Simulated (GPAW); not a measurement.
## STM contrast on 2H-TaOS monolayer

Wanted: filled- and empty-state images of 2H-TaOS monolayer, with its work function.

Calculated with GPAW 26.7.0; GPAW, PAW setups; layer in a repeated cell with vacuum, relaxation of atoms and in-plane cell, in the first sound run; inputs show where later runs differ.

## (1) Starting point

The cell holds 3 atoms: 1 S, 1 Ta and 1 O. Cell: a = 3.182 Å, b = 3.182 Å, c = 21.068 Å, α = 90.0°, β = 90.0°, γ = 120.0°. Vacuum lies along c.

## (2) Relaxation

The atoms are relaxed first, since the surface dipole, and with it the work function, follows the positions of the outer layers.

run.py

```python
import json
import numpy as np
from ase import Atoms
from ase.filters import FrechetCellFilter
from ase.optimize import BFGS
from gpaw import GPAW, PW

slab = Atoms(
    ['S', 'Ta', 'O'],
    positions=[
        [-0.00000, 1.83716, 9.00000],
        [0.00000, 0.00000, 10.83979],
        [-0.00000, 1.83716, 12.06818]],
    cell=[[3.18206, 0.0, 0.0], [-1.59103, 2.75574, 0.0], [0.0, 0.0, 21.0682]],
    pbc=[True, True, True])

slab.calc = GPAW(mode=PW(600), xc='PBE', kpts={'size': (12, 12, 1), 'gamma': True},
                 occupations={'name': 'fermi-dirac', 'width': 0.05}, nbands='160%',
                 convergence={'density': 1e-05}, maxiter=200,
                 symmetry={'tolerance': 1e-3}, txt='slab.txt')
result = {}
# The in-plane cell is free; stress needs a cell that repeats along all three vectors
path = []
opt = BFGS(FrechetCellFilter(slab, mask=[1, 1, 0, 0, 0, 1]), maxstep=0.2)
opt.attach(lambda: path.append((slab.get_potential_energy(), slab.positions.tolist(), slab.get_forces().tolist())))
result['relaxed'] = bool(opt.run(fmax=0.02, steps=45))
result['path'] = path
result['cell'] = slab.cell.tolist()
print('in-plane lattice', slab.cell.cellpar().round(4)[[0, 1, 5]])
energy = slab.get_potential_energy()
fermi = slab.calc.get_fermi_level()
v = slab.calc.get_electrostatic_potential().mean((0, 1)) - fermi
n = slab.calc.get_pseudo_density().mean((0, 1))
L = slab.cell[2, 2]
z = np.arange(len(v)) * L / len(v)
low, high = slab.positions[:, 2].min(), slab.positions[:, 2].max()
below, above = np.interp([low - 6.8, high + 6.8], z, v)
slopes = [np.interp(x, z, np.gradient(v, z)) for x in (low - 6.8, high + 6.8)]
eps = np.array([[slab.calc.get_eigenvalues(k, s) for k in range(len(slab.calc.get_ibz_k_points()))]
                for s in range(slab.calc.get_number_of_spins())]) - fermi
top, bottom = eps[eps < 0].max(), eps[eps > 0].min()
dipole = slab.get_dipole_moment()[2]
print(f'energy {energy:.4f} eV, Fermi level {fermi:.4f} eV, dipole {dipole:.5f} e A')
print(f'potential 6.8 A off the faces, from the Fermi level: lower {below:.4f} eV, upper {above:.4f} eV')
print(f'slope of the potential there: lower {slopes[0]:.5f}, upper {slopes[1]:.5f} eV/A')
print(f'nearest levels on the mesh: {top:.4f} and {bottom:.4f} eV')
print('magnetic moment', round(slab.get_magnetic_moment(), 3))
result.update(energy=energy, fermi=fermi, dipole=dipole, below=below, above=above, slopes=slopes, edges=[top, bottom],
              z=z.tolist(), v=v.tolist(), n=n.tolist(), positions=slab.positions.tolist(),
              forces=slab.get_forces(apply_constraint=False).tolist(), moments=slab.get_magnetic_moments().tolist())
json.dump(result, open('result.json', 'w'))
```

Run with:

```console
$ OMP_NUM_THREADS=1 OPENBLAS_NUM_THREADS=1 python run.py
```

What it wrote:

```text
Step          Energy          fmax
BFGS:    0      -23.419599        2.950683
BFGS:    1      -23.659364        2.327113
BFGS:    2      -23.901211        0.905059
BFGS:    3      -23.945785        0.249166
BFGS:    4      -23.948284        0.163733
BFGS:    5      -23.951331        0.145759
BFGS:    6      -23.955152        0.070201
BFGS:    7      -23.956996        0.025956
BFGS:    8      -23.957347        0.007315
in-plane lattice [  3.1364   3.1364 120.    ]
energy -23.9430 eV, Fermi level -2.4199 eV, dipole -0.01330 e A
potential 6.8 A off the faces, from the Fermi level: lower 5.8917 eV, upper 5.9546 eV
slope of the potential there: lower -0.01326, upper -0.01335 eV/A
nearest levels on the mesh: -0.0253 and 0.0468 eV
magnetic moment 0.0
```

Run time: 5.2 min. Hardware: 1 thread of Arm Neoverse V2, shared host; peak memory 0.34 GiB.

This step gave:

```yaml
dipole_along_the_normal: -0.01330 e·Å
levels_nearest_the_fermi_level_on_the_mesh: -0.02534, 0.04677 eV from the Fermi level
```

Table of electrostatic potential energy of an electron (without an applied field's), less the Fermi level, planar mean by z:

```csv
z (Å),"electrostatic potential energy of an electron (without an applied field's), less the Fermi level, planar mean (eV)"
0.0,5.92
0.5,5.92
1.0,5.91
1.5,5.90
2.0,5.90
2.5,5.89
3.0,5.88
3.5,5.88
4.0,5.87
4.5,5.86
5.0,5.86
5.5,5.85
6.0,5.84
6.5,5.83
7.0,5.78
7.5,5.56
8.0,4.51
8.5,-0.477
9.0,-16.0
9.5,-11.4
10.0,-5.95
10.5,-18.1
11.0,-22.3
11.5,-11.0
12.0,-9.62
12.5,2.85
13.0,5.53
13.5,5.94
14.0,6.00
14.5,6.01
15.0,6.00
15.5,6.00
16.0,5.99
16.5,5.98
17.0,5.98
17.5,5.97
18.0,5.96
18.5,5.96
19.0,5.95
19.5,5.94
20.0,5.94
20.5,5.93
```

Pseudo valence density, planar mean against z:

z (Å), pseudo valence density, planar mean (e/Å³) and a bar:
```
      6.0       0.00 
      6.5       0.00 
      7.0       0.00 
      7.5       0.02 
      8.0       0.08 ##
      8.5       0.28 #######
      9.0       0.41 ##########
      9.5       0.51 ############
     10.0       0.47 ###########
     10.5       0.93 #######################
     11.0       1.24 ##############################
     11.5       0.78 ###################
     12.0       0.85 ####################
     12.5       0.25 ######
     13.0       0.04 #
     13.5       0.01 
     14.0       0.00 
     14.5       0.00 
     15.0       0.00
```

The relaxation lowered the energy of the cell by 0.538 eV (energies extrapolated to zero smearing; the optimiser's log prints free energies). The largest force left on a free atom is 0.0073 eV/Å.

## (3) The slab's potential

With the geometry fixed, the planar mean of the potential gives the vacuum level on each side.

This step: GPAW, PAW setups; slab in vacuum (GPAW 26.7.0).

The cell differs from the one that the last finished run ended in (c 21.068 → 20.749 Å).

run.py

```python
import json
import numpy as np
from ase import Atoms
from ase.dft.stm import STM
from gpaw import GPAW, PW

slab = Atoms(
    ['S', 'Ta', 'O'],
    positions=[
        [0.00000, 1.81080, 9.00000],
        [-0.00000, 0.00000, 10.66577],
        [0.00000, 1.81080, 11.74930]],
    cell=[[3.13641, -0.0, 0.0], [-1.5682, 2.7162, 0.0], [0.0, 0.0, 20.7493]],
    pbc=[True, True, False])

slab.calc = GPAW(mode=PW(500), xc='PBE', kpts={'size': (12, 12, 1), 'gamma': True},
                 occupations={'name': 'fermi-dirac', 'width': 0.05}, nbands='160%',
                 convergence={'density': 1e-05}, maxiter=200,
                 poissonsolver={'dipolelayer': 'xy'},
                 symmetry={'tolerance': 1e-3}, txt='slab.txt')
result = {}
energy = slab.get_potential_energy()
fermi = slab.calc.get_fermi_level()
v = slab.calc.get_electrostatic_potential().mean((0, 1)) - fermi
n = slab.calc.get_pseudo_density().mean((0, 1))
L = slab.cell[2, 2]
z = np.arange(len(v)) * L / len(v)
low, high = slab.positions[:, 2].min(), slab.positions[:, 2].max()
below, above = np.interp([low - 6.8, high + 6.8], z, v)
slopes = [np.interp(x, z, np.gradient(v, z)) for x in (low - 6.8, high + 6.8)]
eps = np.array([[slab.calc.get_eigenvalues(k, s) for k in range(len(slab.calc.get_ibz_k_points()))]
                for s in range(slab.calc.get_number_of_spins())]) - fermi
top, bottom = eps[eps < 0].max(), eps[eps > 0].min()
dipole = slab.get_dipole_moment()[2]
print(f'energy {energy:.4f} eV, Fermi level {fermi:.4f} eV, dipole {dipole:.5f} e A')
print(f'potential 6.8 A off the faces, from the Fermi level: lower {below:.4f} eV, upper {above:.4f} eV')
print(f'slope of the potential there: lower {slopes[0]:.5f}, upper {slopes[1]:.5f} eV/A')
print(f'nearest levels on the mesh: {top:.4f} and {bottom:.4f} eV')
print('magnetic moment', round(slab.get_magnetic_moment(), 3))
result.update(energy=energy, fermi=fermi, dipole=dipole, below=below, above=above, slopes=slopes, edges=[top, bottom],
              z=z.tolist(), v=v.tolist(), n=n.tolist(), positions=slab.positions.tolist(),
              forces=slab.get_forces(apply_constraint=False).tolist(), moments=slab.get_magnetic_moments().tolist())

# Images need the states of the whole zone, up to time reversal
slab.calc = slab.calc.fixed_density(symmetry={'point_group': False}, txt='states.txt', nbands='280%',
                                    convergence={'bands': 'CBM+2.3'})
stm = STM(slab)
result['stm'] = []
for bias in [-1.5, 2.0]:
    height = high + 3.0
    current = stm.get_averaged_current(bias, height)
    x, y, h = stm.scan(bias, current)
    i, f = divmod(height / L * stm.ldos.shape[2], 1)
    I = abs((1 - f) * stm.ldos[:, :, int(i)] + f * stm.ldos[:, :, int(i) + 1])
    print(f'bias {bias} V: mean current at 3.0 A {current:.4e}, corrugation {np.ptp(h):.4f} A')
    result['stm'].append(dict(bias=bias, current=current, h=(h - high).tolist(), I=I.tolist()))
json.dump(result, open('result.json', 'w'))
```

What it wrote:

```text
energy -23.5985 eV, Fermi level -2.3658 eV, dipole -0.01032 e A
potential 6.8 A off the faces, from the Fermi level: lower 5.8167 eV, upper 6.0325 eV
slope of the potential there: lower -0.00079, upper 0.00053 eV/A
nearest levels on the mesh: -0.0252 and 0.0466 eV
magnetic moment 0.0
bias -1.5 V: mean current at 3.0 A 2.3672e-06, corrugation 0.1423 A
bias 2.0 V: mean current at 3.0 A 6.9610e-06, corrugation 0.2888 A
```

It took 2.8 min on 1 thread; peak memory 0.53 GiB.

Numbers from this step:

| Property | Result |
| --- | --- |
| dipole along the normal | -0.01032 e·Å |
| levels nearest the Fermi level on the mesh | -0.02521, 0.04664 eV from the Fermi level |
| upper work function | 6.032 eV |
| lower work function | 5.817 eV |
| corrugation -1.5 | 0.1423 Å |
| corrugation 2 | 0.2888 Å |

The electrostatic potential energy of an electron (without an applied field's), less the Fermi level, planar mean by z:

```csv
z (Å),"electrostatic potential energy of an electron (without an applied field's), less the Fermi level, planar mean (eV)"
0,5.92
1,5.82
2,5.82
3,5.82
4,5.82
5,5.82
6,5.81
7,5.73
8,3.59
9,-19.0
10,-8.60
11,-18.4
12,-4.49
13,5.75
14,6.02
15,6.03
16,6.03
17,6.03
18,6.03
19,6.03
20,6.03
```

Table of pseudo valence density, planar mean by z:

```csv
z (Å),"pseudo valence density, planar mean (e/Å³)"
5,8.7e-6
6,2.1e-4
7,0.00527
8,0.124
9,0.409
10,0.515
11,1.02
12,0.668
13,0.0210
14,5.5e-4
15,1.8e-5
```

Tip height over the top atom over a1 and a2. Sample bias -1.5 V, constant current at the mean current 3.0 Å over the top atom.

Values in Å, 12 rows by 16 columns, each cell a mean:
```
2.94 2.94 2.97 3.01 3.04 3.03 3.04 3.05 3.05 3.04 3.03 3.03 3.00 2.96 2.93 2.95
2.95 2.98 3.00 3.02 3.03 3.05 3.05 3.05 3.05 3.04 3.02 3.01 2.99 2.96 2.95 2.96
3.01 3.03 3.03 3.03 3.05 3.05 3.05 3.05 3.05 3.04 3.03 3.03 3.01 2.98 2.97 2.97
3.02 3.03 3.04 3.05 3.05 3.06 3.06 3.05 3.05 3.04 3.03 3.01 2.98 2.97 2.97 2.98
3.01 3.04 3.05 3.04 3.05 3.06 3.04 3.05 3.05 3.02 3.00 2.98 2.97 2.97 2.98 2.99
3.04 3.05 3.06 3.05 3.05 3.05 3.05 3.05 3.04 3.03 3.01 2.99 2.97 2.99 3.01 3.03
3.02 3.03 3.04 3.03 3.04 3.04 3.03 3.02 3.04 3.04 3.01 2.98 2.98 3.02 3.05 3.03
3.01 3.03 3.02 3.02 3.03 3.02 3.00 3.00 3.01 3.00 2.97 2.97 2.98 3.00 3.01 3.00
3.01 3.01 3.00 3.01 3.01 2.99 2.97 2.97 2.97 2.98 2.98 2.97 2.97 2.97 2.97 2.98
2.97 2.96 2.96 2.97 2.97 2.97 2.97 2.97 2.99 3.02 3.01 2.99 2.97 2.97 2.97 2.97
2.94 2.94 2.95 2.96 2.97 2.97 2.98 2.99 3.04 3.05 3.01 2.98 2.98 2.97 2.96 2.96
2.95 2.94 2.95 2.97 3.00 3.00 3.00 3.02 3.04 3.03 3.00 3.01 3.00 2.97 2.95 2.95
```
Columns: a1 from 0 to 0.944; rows upwards: a2 from 0 to 0.944.

Local density of states summed over the bias window over a1 and a2. Sample bias -1.5 V, constant height 3.0 Å over the top atom.

Values in units of 1e-6 arbitrary, 12 rows by 16 columns, each cell a mean:
```
1.9 1.8 2.0 2.4 2.6 2.6 2.6 2.6 2.6 2.6 2.6 2.5 2.3 1.9 1.8 2.0
2.0 2.1 2.4 2.5 2.6 2.7 2.6 2.6 2.7 2.6 2.5 2.4 2.3 2.0 1.9 2.0
2.4 2.6 2.5 2.6 2.7 2.7 2.6 2.7 2.7 2.6 2.5 2.5 2.4 2.2 2.1 2.1
2.5 2.6 2.6 2.7 2.7 2.8 2.7 2.7 2.7 2.6 2.5 2.4 2.2 2.0 2.0 2.2
2.5 2.6 2.6 2.6 2.7 2.7 2.6 2.6 2.7 2.5 2.4 2.2 2.1 2.0 2.1 2.3
2.6 2.6 2.7 2.7 2.7 2.7 2.7 2.6 2.6 2.6 2.5 2.2 2.1 2.2 2.5 2.6
2.5 2.6 2.6 2.6 2.6 2.6 2.5 2.5 2.7 2.7 2.4 2.2 2.2 2.5 2.7 2.6
2.4 2.6 2.5 2.5 2.5 2.5 2.3 2.3 2.4 2.4 2.2 2.1 2.2 2.4 2.4 2.3
2.4 2.4 2.3 2.4 2.4 2.3 2.1 2.1 2.2 2.2 2.2 2.2 2.1 2.1 2.1 2.2
2.1 1.9 2.0 2.1 2.1 2.0 2.0 2.1 2.3 2.5 2.5 2.2 2.1 2.0 2.0 2.1
1.9 1.9 1.9 2.0 2.1 2.1 2.1 2.3 2.7 2.7 2.5 2.2 2.1 2.1 2.0 2.0
2.1 2.0 1.9 2.1 2.3 2.4 2.4 2.5 2.6 2.5 2.4 2.4 2.4 2.1 1.9 2.0
```
Columns: a1 from 0 to 0.944; rows upwards: a2 from 0 to 0.944.

Tip height over the top atom over a1 and a2. Sample bias 2 V, constant current at the mean current 3.0 Å over the top atom.

Ten even steps from '0' (2.83 Å) to '9' (3.12 Å):
```
013567887788765310
234568888888654321
455678999987655433
566789999987665434
578899999988754334
688999999988643334
788999999887643346
778999998776544456
778999987766544566
788888887665434566
788778876653223566
676667665542124556
565565444432234444
554554334443444334
433443334555543334
212333345666543333
001344466666644431
002455677777655420
```
Columns: a1 from 0 to 0.944; rows upwards: a2 from 0 to 0.944.

Local density of states summed over the bias window over a1 and a2. Sample bias 2 V, constant height 3.0 Å over the top atom.

Ten even steps from '0' (5.28 × 1e-6 arbitrary) to '9' (9.33 × 1e-6 arbitrary):
```
001345666666543100
013456776776543100
134566777766543100
345667888766543101
456678998766542002
467789998776431013
567789987765420024
566788876655321235
567777776554311345
567666765543212345
566666655432112345
455555443321112334
444444322111111223
333332101122211012
111110002333320001
000000123444321000
000012345555432100
000134455555443100
```
Columns: a1 from 0 to 0.944; rows upwards: a2 from 0 to 0.944.

The potential is flat to 7.9e-4 eV/Å where it is read, so the vacuum is wide enough.

## (4) What came out

```
work function, upper and lower face : 6.032 and 5.817 eV
dipole along the normal             : -0.0103 e Å
corrugation at -1.5 V               : 0.142 Å
corrugation at 2 V                  : 0.289 Å
```

In words: The corrugation at constant current is largest at 2 V, where the tip height varies by 0.29 Å over the cell. Negative sample bias images filled states, positive bias empty ones. The two faces differ by 0.22 eV, the step that the slab's dipole makes (e p/(ε0 A) gives 0.22 eV), so the dipole layer is needed. The images are of Tersoff-Hamann type: an s-wave tip, no tip-sample forces, heights closer than in a microscope. The relaxation of atoms and cell ran in a fully periodic cell without the dipole layer, so the atoms of this polar layer felt a small spurious field. The cell holds an odd number of electrons, so without spin polarisation it must come out metallic and without a moment, whatever its true state. The layer's cell and atoms come from the relaxation; spin-orbit coupling and temperature are left out.

[Logs are printed without paths, hosts, clocks, repeated set-up lines and the standing remarks that a program may print on its own settings, such as how far it seeks lower states.]

[Hosts, paths, dates, database ids (printed as entryN), source tags and the programs' standing remarks are cut or masked in the printed files.]
